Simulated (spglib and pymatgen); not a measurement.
```cif
data_Cr4Cu4F24Rb4
_chemical_formula_sum 'Rb4 Cr4 Cu4 F24'
_space_group_name_H-M_alt 'Imma'
_space_group_IT_number 74
_space_group_name_Hall '-I 2b 2'
_cell_length_a 7.17384
_cell_length_b 7.42023
_cell_length_c 10.58207
_cell_angle_alpha 90.000
_cell_angle_beta 90.000
_cell_angle_gamma 90.000
loop_
_atom_site_label
_atom_site_type_symbol
_atom_site_symmetry_multiplicity
_atom_site_Wyckoff_symbol
_atom_site_fract_x
_atom_site_fract_y
_atom_site_fract_z
_atom_site_occupancy
Rb1 Rb 4 e 0.00000 0.25000 0.61967 1
Cr1 Cr 4 a 0.00000 0.00000 0.00000 1
Cu1 Cu 4 c 0.25000 0.25000 0.25000 1
F1 F 4 e 0.00000 0.75000 0.06233 1
F2 F 4 e 0.00000 0.25000 0.31879 1
F3 F 16 j 0.19571 0.04436 0.12165 1
```

Q: Treat the ions as point charges Rb +1, Cr +3, Cu +2, F -1: what are the Madelung potentials and the lattice sum per formula unit?

A: Ewald energy -108.64 eV per RbCrCuF6 (-10482 kJ/mol). Potentials: Rb (4e) -9.03 V, Cr (4a) -29.49 V, Cu (4c) -22.31 V, F (4e at 0.000, 0.750, 0.062) 14.56 V, F (4e at 0.000, 0.250, 0.319) 10.86 V, F (16j) 12.43 V (zero of potential: the cell average). This is the point-charge term alone, without repulsion, polarisation or covalency.

Structure: Materials Project mp-1219603, relaxed with DFT. Analysis: spglib and pymatgen, 0.01 Å.
